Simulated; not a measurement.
# Offsets and T(E) for CdSe/MgSe, part 2 of 3

Wanted: offsets, T(E) and decay with thickness for CdSe/MgSe. The lead is CdSe zinc blende(001) and the layer set into it MgSe zinc blende(001), on a common net of side 4.243 Å (-3.2 % and +0.0 % against typed lattice constants near PBE's). Layer spacings come from each crystal relaxed along the normal on that net, and the joins take bond lengths estimated from both crystals. The first steps treat the bulk crystals alone. r2SCAN has lattice constants of its own, so the true strain differs.

r2SCAN DFT, plane waves, PAW files (the session's first sound run).

So far, slowest decay in the lead, at its filling level (Å⁻¹): step 6 (transmission through the layer, stack CdSe 12 / MgSe 2 …) 0.0859.

### 8. T(E) of the stack, stack CdSe 12 / MgSe 6, barrier thickness 8.89 Å

System of this step: CdSe (12) / MgSe (6). The cell holds 18 atoms: 6 Cd, 9 Se and 3 Mg. Its edges and angles: a = 4.243 Å, b = 4.243 Å, c = 27.930 Å, α = 85.6°, β = 85.6°, γ = 90.0°. Regions: 0: CdSe, 12 atoms (6 Cd and 6 Se); 1: MgSe, 6 atoms (3 Mg and 3 Se). The structure's axis is c.

The input, input.yaml:

```yaml
crystal:
  lattice:
    - [4.243, 0.0, 0.0]
    - [0.0, 4.243, 0.0]
    - [2.1215, 2.1215, 27.7684935278]
  atoms:
    - { symbol: Cd, position: [0.0, 0.0, 0.0] }
    - { symbol: Se, position: [0.4715511177, -0.0284488823, 0.0568977645] }
    - { symbol: Cd, position: [0.4431022355, 0.4431022355, 0.113795529] }
    - { symbol: Se, position: [-0.0853466468, 0.4146533532, 0.1706932936] }
    - { symbol: Cd, position: [-0.113795529, -0.113795529, 0.2275910581] }
    - { symbol: Se, position: [0.3577555887, -0.1422444113, 0.2844888226] }
    - { symbol: Cd, position: [0.3293067064, 0.3293067064, 0.3413865871] }
    - { symbol: Se, position: [-0.1991421758, 0.3008578242, 0.3982843517] }
    - { symbol: Cd, position: [-0.2275910581, -0.2275910581, 0.4551821162] }
    - { symbol: Se, position: [0.2439600596, -0.2560399404, 0.5120798807] }
    - { symbol: Cd, position: [0.2155111774, 0.2155111774, 0.5689776452] }
    - { symbol: Se, position: [-0.3129377049, 0.1870622951, 0.6258754098] }
    - { symbol: Mg, position: [-0.3399251162, -0.3399251162, 0.6798502325] }
    - { symbol: Se, position: [0.1336425298, -0.3663574702, 0.7327149405] }
    - { symbol: Mg, position: [0.1072101758, 0.1072101758, 0.7855796484] }
    - { symbol: Se, position: [-0.4192221782, 0.0807778218, 0.8384443564] }
    - { symbol: Mg, position: [-0.4456545322, -0.4456545322, 0.8913090644] }
    - { symbol: Se, position: [0.0279131138, -0.4720868862, 0.9441737724] }
kpoints:
  mp_grid: { grid: [6, 6, 1] }
scf:
  occupations: { method: fermi_dirac, width: 0.02585 }
  max_iter: 120
hamiltonian:
  xc: r2scan
output:
  eigenvalues: true
  transmission:
    leads: [[5, 7]]
    kpoints: [[0.0, 0.0]]
    e_range: [-2.0, 2.5]
    de: 0.06
  write_potential: true
  write_density: true
  volumetric_format: npy
```

The run is started by

```
$ dft run input.yaml --threads 4 --pin off --max-ram 10240MiB --backend cpu --events-out ev --progress --plain --runs-dir out
```

Wall time 98 s (4 threads of Arm Neoverse V2, shared host); peak memory 3.8 GiB; 6.4 min of CPU time.

One spin. The transmission, mean over the listed wavevectors by energy, zero at the Fermi level:

energy (eV), transmission, mean over the listed wavevectors and a bar:
```
   -2.000       2.16 ##########################
   -1.880       2.48 ##############################
   -1.820       2.21 ###########################
   -1.580       0.63 ########
   -1.400       0.36 ####
   -1.220       0.26 ###
   -0.980       0.17 ##
   -0.800       0.02 
   -0.620       0.00 
   -0.380       0.00 
   -0.200       0.00 
   -0.020       0.00 
    0.220       0.00 
    0.400       0.00 
    0.580       0.05 #
    0.820       0.11 #
    1.000       0.14 ##
    1.180       0.18 ##
    1.420       0.25 ###
    1.600       0.30 ####
    1.780       0.37 #####
    2.020       0.48 ######
    2.200       0.58 #######
    2.380       0.69 ########
```

At the listed wavevectors the lead's channels close after -0.62 eV and open again at +0.40 eV (grid energies). At +0.60 eV, 0.2 eV over the upper of these grid energies, the mean transmission is 0.058, and at -0.82 eV it is 0.044. In the worse lead the potential repeats within 1.3 meV, which the program lets pass.

### 9. Transmission through the layer, stack CdSe 12 / MgSe 8, barrier thickness 11.83 Å

System of this step: CdSe (12) / MgSe (8). The cell holds 20 atoms: 6 Cd, 10 Se and 4 Mg. Its edges and angles: a = 4.243 Å, b = 4.243 Å, c = 30.704 Å, α = 90.0°, β = 90.0°, γ = 90.0°. Regions: 0: CdSe, 12 atoms (6 Cd and 6 Se); 1: MgSe, 8 atoms (4 Mg and 4 Se). The structure's axis is c.

input.yaml, the sections that differ from step 8:

```yaml
crystal:
  lattice:
    - [4.243, 0.0, 0.0]
    - [0.0, 4.243, 0.0]
    - [0.0, 0.0, 30.7044401311]
  atoms:
    - { symbol: Cd, position: [0.0, 0.0, 0.0] }
    - { symbol: Se, position: [0.5, 0.0, 0.0514572224] }
    - { symbol: Cd, position: [0.5, 0.5, 0.1029144449] }
    - { symbol: Se, position: [0.0, 0.5, 0.1543716673] }
    - { symbol: Cd, position: [0.0, 0.0, 0.2058288898] }
    - { symbol: Se, position: [0.5, 0.0, 0.2572861122] }
    - { symbol: Cd, position: [0.5, 0.5, 0.3087433347] }
    - { symbol: Se, position: [0.0, 0.5, 0.3602005571] }
    - { symbol: Cd, position: [0.0, 0.0, 0.4116577796] }
    - { symbol: Se, position: [0.5, 0.0, 0.463115002] }
    - { symbol: Cd, position: [0.5, 0.5, 0.5145722245] }
    - { symbol: Se, position: [0.0, 0.5, 0.5660294469] }
    - { symbol: Mg, position: [0.0, 0.0, 0.6148432181] }
    - { symbol: Se, position: [0.5, 0.0, 0.6626530233] }
    - { symbol: Mg, position: [0.5, 0.5, 0.7104628285] }
    - { symbol: Se, position: [0.0, 0.5, 0.7582726337] }
    - { symbol: Mg, position: [0.0, 0.0, 0.8060824389] }
    - { symbol: Se, position: [0.5, 0.0, 0.8538922441] }
    - { symbol: Mg, position: [0.5, 0.5, 0.9017020493] }
    - { symbol: Se, position: [0.0, 0.5, 0.9495118545] }
# kpoints, scf, hamiltonian, output: as in step 8
```

It took 93 s on 4 threads; peak memory 4.1 GiB; 6.1 min of CPU time.

At the listed wavevectors the lead's channels close after -0.68 eV and open again at +0.40 eV (grid energies). At +0.60 eV, 0.2 eV over the upper of these grid energies, the mean transmission is 0.018, and at -0.88 eV it is 0.033. In the worse lead the potential repeats within 1.3 meV, which the program lets pass.

### 10. Transmission through the layer, stack CdSe 12 / MgSe 10, barrier thickness 14.76 Å

System of this step: CdSe (12) / MgSe (10). The cell holds 22 atoms: 6 Cd, 11 Se and 5 Mg. Its edges and angles: a = 4.243 Å, b = 4.243 Å, c = 33.774 Å, α = 86.4°, β = 86.4°, γ = 90.0°. Regions: 0: CdSe, 12 atoms (6 Cd and 6 Se); 1: MgSe, 10 atoms (5 Mg and 5 Se). The structure's axis is c.

The input, input.yaml:

```yaml
crystal:
  lattice:
    - [4.243, 0.0, 0.0]
    - [0.0, 4.243, 0.0]
    - [2.1215, 2.1215, 33.6403867345]
  atoms:
    - { symbol: Cd, position: [0.0, 0.0, 0.0] }
    - { symbol: Se, position: [0.4765168394, -0.0234831606, 0.0469663211] }
    - { symbol: Cd, position: [0.4530336789, 0.4530336789, 0.0939326422] }
    - { symbol: Se, position: [-0.0704494817, 0.4295505183, 0.1408989634] }
    - { symbol: Cd, position: [-0.0939326422, -0.0939326422, 0.1878652845] }
    - { symbol: Se, position: [0.3825841972, -0.1174158028, 0.2348316056] }
    - { symbol: Cd, position: [0.3591010366, 0.3591010366, 0.2817979267] }
    - { symbol: Se, position: [-0.1643821239, 0.3356178761, 0.3287642478] }
    - { symbol: Cd, position: [-0.1878652845, -0.1878652845, 0.375730569] }
    - { symbol: Se, position: [0.288651555, -0.211348445, 0.4226968901] }
    - { symbol: Cd, position: [0.2651683944, 0.2651683944, 0.4696632112] }
    - { symbol: Se, position: [-0.2583147662, 0.2416852338, 0.5166295323] }
    - { symbol: Mg, position: [-0.280591554, -0.280591554, 0.5611831079] }
    - { symbol: Se, position: [0.1975898309, -0.3024101691, 0.6048203382] }
    - { symbol: Mg, position: [0.1757712158, 0.1757712158, 0.6484575684] }
    - { symbol: Se, position: [-0.3460473993, 0.1539526007, 0.6920947987] }
    - { symbol: Mg, position: [-0.3678660145, -0.3678660145, 0.7357320289] }
    - { symbol: Se, position: [0.1103153704, -0.3896846296, 0.7793692592] }
    - { symbol: Mg, position: [0.0884967553, 0.0884967553, 0.8230064894] }
    - { symbol: Se, position: [-0.4333218599, 0.0666781401, 0.8666437197] }
    - { symbol: Mg, position: [-0.455140475, -0.455140475, 0.91028095] }
    - { symbol: Se, position: [0.0230409099, -0.4769590901, 0.9539181802] }
kpoints:
  mp_grid: { grid: [6, 6, 1] }
scf:
  occupations: { method: fermi_dirac, width: 0.02585 }
  max_iter: 120
hamiltonian:
  xc: r2scan
output:
  eigenvalues: true
  dos: { projected: true, e_range: [-5, 7], de: 0.05 }
  transmission:
    leads: [[5, 7]]
    kpoints: [[0.0, 0.0]]
    e_range: [-2.0, 2.5]
    de: 0.06
  write_potential: true
  write_density: true
  volumetric_format: npy
checkpoint:
  write: b10.run
  compress: false
  write_wavefunctions: false
```

Wall time 2.5 min (4 threads); peak memory 5 GiB.

At the listed wavevectors the lead's channels close after -0.68 eV and open again at +0.40 eV (grid energies). At +0.60 eV, 0.2 eV over the upper of these grid energies, the mean transmission is 0.0054, and at -0.88 eV it is 0.011. In the worse lead the potential repeats within 1.2 meV, which the program lets pass.

### 11. The series together

Times are for 4 threads of Arm Neoverse V2, shared host. Results by setting:

```tsv
no.	barrier thickness (Å)	potential step in the lower lead (meV)	time	memory (GiB)
1	3.02	0.9	64 s	2.7
2	5.95	1.2	66 s	3.0
3	8.89	1.3	98 s	3.8
4	11.83	1.3	93 s	4.1
5	14.76	1.2	2.5 min	5.0
```

The runs together. Transmission, mean over the listed wavevectors against energy, zero at the Fermi level:

```tsv
energy (eV)	3.02	5.95	8.89	11.83	14.76
-2.0000	1.93	2.21	2.16	1.95	2.95
-1.7600	1.91	1.41	1.67	2.39	1.68
-1.5200	1.83	0.929	0.498	0.288	0.180
-1.2800	1.72	0.684	0.281	0.126	0.0593
-0.9800	1.47	0.481	0.167	0.0599	0.0214
-0.7400	0.524	0.0308	0.00209	1.5e-4	1.1e-5
-0.5000	0	0	0	0	0
-0.2600	0	0	0	0	0
-0.0200	0	0	0	0	0
0.2200	0	0	0	0	0
0.5200	0.355	0.120	0.0383	0.0118	0.00352
0.7600	0.658	0.274	0.0937	0.0305	0.00958
1.0000	0.744	0.366	0.144	0.0524	0.0184
1.2400	0.787	0.436	0.198	0.0843	0.0344
1.4800	0.815	0.498	0.264	0.136	0.0686
1.7200	0.835	0.555	0.348	0.225	0.151
2.0200	0.854	0.626	0.482	0.430	0.447
2.2600	0.865	0.683	0.614	0.687	0.872
2.5000	0.871	0.747	0.760	0.978	0.986
```

### 12. Band offsets

This step: Band offsets by the line-up of averaged potentials, r2SCAN DFT, plane waves, PAW files.

The middles of both crystals in the thickest stack are taken as bulk-like. The averaged potential there ties each bulk run's band edges to one scale.

The input, align.yaml:

```yaml
offset:
  left: { bulk: { run: CdSe.run }, window: [5.503, 11.796], period: 3.1599 }
  right: { bulk: { run: MgSe.run }, window: [23.065, 27.986], period: 2.9359 }
  interface: { run: b10.run, axis: 3 }
```

The run is started by

```
$ dft align-bands align.yaml -- --threads 4 --pin off
```

Elapsed: 0.07 s, on 4 threads.

Numbers from this step:

```yaml
valence_band_offset: -0.8757 eV
conduction_band_offset: 1.389 eV
line_up_of_the_mean_potentials: -0.5259 eV
climb_of_the_potential_across_the_left_window: 5.49e-4 eV
climb_of_the_potential_across_the_right_window: 5.72e-4 eV
```

The valence offset is -0.88 eV. Inside the windows the averaged potential varies by 8.0e-4 eV at most, within the program's limit of 0.03 eV. By hand: the valence edge lies +0.431 eV from the mean potential in the first crystal and +0.081 eV in the second, and the means differ by -0.526 eV across the join, so the offset is (+0.081) − (+0.431) + (-0.526) = -0.876 eV.

### 13. The alignment as a diagram

This step: Band alignment, r2SCAN DFT, plane waves, PAW files.

No new run: the edges on one scale.

Band alignment, in eV, zero at the valence edge of the left side:

```tsv
	conduction bottom	valence top
CdSe (r2SCAN)	1.00	0.00
MgSe (r2SCAN)	2.39	-0.88
```

### 14. Relaxing the interfaces

This step: r2SCAN DFT, plane waves, PAW files.

The stack is relaxed at a fixed cell, since the spacings at the joins were only estimated. The total length stays as laid. The atoms in the middle of the lead are held.

input.yaml: that of step 10 with these lines changed.

```diff
@@ -31,3 +31,3 @@
 scf:
-  occupations: { method: fermi_dirac, width: 0.02585 }
+  occupations: { method: fixed }
   max_iter: 120
@@ -35,16 +35,7 @@
   xc: r2scan
+relax:
+  f_tol: 0.03
+  max_steps: 40
+  constraints: [{ sites: [2, 3, 4, 5, 6, 7, 8, 9] }]
 output:
-  eigenvalues: true
-  dos: { projected: true, e_range: [-5, 7], de: 0.05 }
-  transmission:
-    leads: [[5, 7]]
-    kpoints: [[0.0, 0.0]]
-    e_range: [-2.0, 2.5]
-    de: 0.06
-  write_potential: true
-  write_density: true
-  volumetric_format: npy
-checkpoint:
-  write: b10.run
-  compress: false
-  write_wavefunctions: false
+  forces: true
```

The run is started by

```
$ dft run input.yaml --threads 4 --pin off --max-ram 10240MiB --backend cpu --events-out ev --progress --plain --runs-dir out
```

Wall time 4.4 min (4 threads); peak memory 4.7 GiB.

The steps of the relaxation:

```tsv
step	energy less that of the first step (eV)	largest force component (eV/Å)
1	0.0000	0.2142
2	-0.0057	0.1101
3	-0.0074	0.0037
```

The atoms that moved most (Å):

```tsv
atom	dx	dy	dz	length
Se22	0.000	0.000	-0.038	0.038
Mg13	0.000	0.000	-0.033	0.033
Se14	0.000	0.000	-0.032	0.032
Mg15	0.000	0.000	-0.030	0.030
Se16	0.000	0.000	-0.029	0.029
Mg17	0.000	0.000	-0.028	0.028
Se18	0.000	0.000	-0.027	0.027
Mg19	0.000	0.000	-0.026	0.026
```

The relaxed structure:

```cif
data_structure
_symmetry_space_group_name_H-M 'P 1'
_symmetry_Int_Tables_number 1
_cell_length_a 4.2430
_cell_length_b 4.2430
_cell_length_c 33.7739
_cell_angle_alpha 86.399
_cell_angle_beta 86.399
_cell_angle_gamma 90.000
_cell_volume 605.63
loop_
_atom_site_label
_atom_site_type_symbol
_atom_site_fract_x
_atom_site_fract_y
_atom_site_fract_z
_atom_site_occupancy
Cd1 Cd 0.00001 0.00001 0.99997 1
Se2 Se 0.47652 0.97652 0.04695 1
Cd3 Cd 0.45303 0.45303 0.09393 1
Se4 Se 0.92955 0.42955 0.14090 1
Cd5 Cd 0.90607 0.90607 0.18787 1
Se6 Se 0.38258 0.88258 0.23483 1
Cd7 Cd 0.35910 0.35910 0.28180 1
Se8 Se 0.83562 0.33562 0.32876 1
Cd9 Cd 0.81213 0.81213 0.37573 1
Se10 Se 0.28865 0.78865 0.42270 1
Cd11 Cd 0.26514 0.26514 0.46972 1
Se12 Se 0.74154 0.24153 0.51693 1
Mg13 Mg 0.71990 0.71990 0.56020 1
Se14 Se 0.19806 0.69806 0.60388 1
Mg15 Mg 0.17622 0.17622 0.64757 1
Se16 Se 0.65438 0.15438 0.69124 1
Mg17 Mg 0.63255 0.63255 0.73491 1
Se18 Se 0.11072 0.61072 0.77857 1
Mg19 Mg 0.08888 0.08888 0.82223 1
Se20 Se 0.56705 0.06705 0.86590 1
Mg21 Mg 0.54523 0.54523 0.90955 1
Se22 Se 0.02360 0.52360 0.95280 1
```

This step gave:

```
free energy  : -119524.2968 eV
Fermi energy : 5.913 eV
```

The largest force component on a free atom ends at 0.0037 eV/Å.

### 15. T(E) with relaxed joins, stack CdSe 12 / MgSe 10, barrier thickness 14.76 Å

This step: r2SCAN DFT, plane waves, PAW files; ballistic transmission by layer matching, the first crystal as both leads.

T(E) again on the relaxed positions.

The input, input.yaml:

```yaml
crystal:
  lattice:
    - [4.243, 0.0, 0.0]
    - [0.0, 4.243, 0.0]
    - [2.1215, 2.1215, 33.6403867345]
  atoms:
    - { symbol: Cd, position: [1.49131e-05, 1.46143e-05, -3.06905e-05] }
    - { symbol: Se, position: [0.476522395, -0.0234771299, 0.0469542594] }
    - { symbol: Cd, position: [0.4530336789, 0.4530336789, 0.0939326422] }
    - { symbol: Se, position: [-0.0704494817, 0.4295505183, 0.1408989634] }
    - { symbol: Cd, position: [-0.0939326422, -0.0939326422, 0.1878652845] }
    - { symbol: Se, position: [0.3825841972, -0.1174158028, 0.2348316056] }
    - { symbol: Cd, position: [0.3591010366, 0.3591010366, 0.2817979267] }
    - { symbol: Se, position: [-0.1643821239, 0.3356178761, 0.3287642478] }
    - { symbol: Cd, position: [-0.1878652845, -0.1878652845, 0.375730569] }
    - { symbol: Se, position: [0.2886515549, -0.211348445, 0.4226968901] }
    - { symbol: Cd, position: [0.265141028, 0.2651406197, 0.469718645] }
    - { symbol: Se, position: [-0.2584649849, 0.241534728, 0.5169306227] }
    - { symbol: Mg, position: [-0.2800998951, -0.2800999152, 0.5601998175] }
    - { symbol: Se, position: [0.1980623578, -0.3019375505, 0.6038751942] }
    - { symbol: Mg, position: [0.1762171863, 0.1762175571, 0.6475650025] }
    - { symbol: Se, position: [-0.3456187721, 0.1543812424, 0.6912369453] }
    - { symbol: Mg, position: [-0.3674535171, -0.3674534524, 0.7349061997] }
    - { symbol: Se, position: [0.1107157119, -0.3892844014, 0.7785676509] }
    - { symbol: Mg, position: [0.0888844459, 0.0888845778, 0.8222296498] }
    - { symbol: Se, position: [-0.4329488105, 0.0670512983, 0.8658962105] }
    - { symbol: Mg, position: [-0.4547742917, -0.4547741041, 0.9095470004] }
    - { symbol: Se, position: [0.0235999184, -0.4764000315, 0.952798586] }
kpoints:
  mp_grid: { grid: [6, 6, 1] }
scf:
  occupations: { method: fermi_dirac, width: 0.02585 }
  max_iter: 120
hamiltonian:
  xc: r2scan
output:
  eigenvalues: true
  dos: null
  transmission:
    leads: [[5, 7]]
    kpoints: [[0.0, 0.0]]
    e_range: [-2.0, 2.5]
    de: 0.06
  write_potential: true
  write_density: true
  volumetric_format: npy
checkpoint:
  write: relaxed.run
  compress: false
  write_wavefunctions: false
```

It took 2.4 min on 4 threads; peak memory 5 GiB.

This step gave:

| Item | Value |
| --- | --- |
| Fermi energy | 6.636 eV |
| potential step in the lower lead | 1.1 meV |

(Part 2 of 3 ends here.)

[Logs are printed without paths, hosts, clocks, repeated set-up lines and the standing remarks that a program may print on its own settings, such as how far it seeks lower states.]

[Hosts, paths, dates, database ids (printed as entryN), source tags and the programs' standing remarks are cut or masked in the printed files.]
